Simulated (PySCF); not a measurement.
Gas-phase reaction: SnF2 + 3 SnO2 = 2 Sn2O2 + 2 FO

Computed with PySCF and rigid-rotor harmonic-oscillator thermochemistry at 1 bar. † marks an energy on the PBE0/def2-TZVP geometry and frequencies; other levels use their own. MP2 and CCSD(T) freeze the core. Open shells (unrestricted): FO (multiplicity 2, electronic degeneracy 4); the rest are closed-shell singlets. Spin-orbit splitting is ignored; it lowers the true energy and changes the entropy of FO. B3LYP is the form with VWN-RPA correlation. Sn: scalar-relativistic def2 core potential, no spin-orbit coupling. SnO2, Sn2O2: computed as isolated molecules; such fragments, hydroxides, amides, oligomers or adducts are transient or little studied in the gas. MP2 isn't extrapolated to the basis-set limit; its ΔH°(298 K) is 153.4 kJ in def2-SVP and 268.6 kJ in def2-TZVPP. CCSD(T) isn't extrapolated to the basis-set limit; its ΔH°(298 K) is 7.8 kJ in def2-SVP and 135.1 kJ in def2-TZVPP. The harmonic model lacks anharmonicity and excited electronic states, which grow with temperature; levels with a mode under 35 cm⁻¹ are left out. Warning, large T1 diagnostic: SnO2 (CCSD(T)/def2-SVP†).

ΔH° and ΔS° at 298 K: B3LYP/def2-TZVP† 108 kJ, 12 J/K; BLYP/def2-TZVP† 205 kJ, 12 J/K; CCSD(T)/def2-SVP† 8 kJ, 12 J/K; MP2/def2-SVP† 153 kJ, 12 J/K; MP2/def2-TZVPP† 269 kJ, 12 J/K; PBE/def2-SVP 50 kJ, 13 J/K.

**Question.** With the heat capacities included, give log10 K (1 bar) at 600, 800, 1600, 2000, 2500 K from B3LYP/def2-TZVP†, BLYP/def2-TZVP†, CCSD(T)/def2-SVP†, MP2/def2-SVP†, MP2/def2-TZVPP†, PBE/def2-SVP.

**Answer.** 
```tsv
T (K)	B3LYP/def2-TZVP†	BLYP/def2-TZVP†	CCSD(T)/def2-SVP†	MP2/def2-SVP†	MP2/def2-TZVPP†	PBE/def2-SVP
600	-8.9	-17.2	-0.1	-12.8	-22.8	-3.8
800	-6.5	-12.8	0.0	-9.5	-17.0	-2.7
1600	-3.1	-6.2	0.2	-4.6	-8.3	-1.1
2000	-2.4	-4.9	0.2	-3.6	-6.6	-0.9
2500	-1.9	-3.9	0.2	-2.8	-5.2	-0.6
```
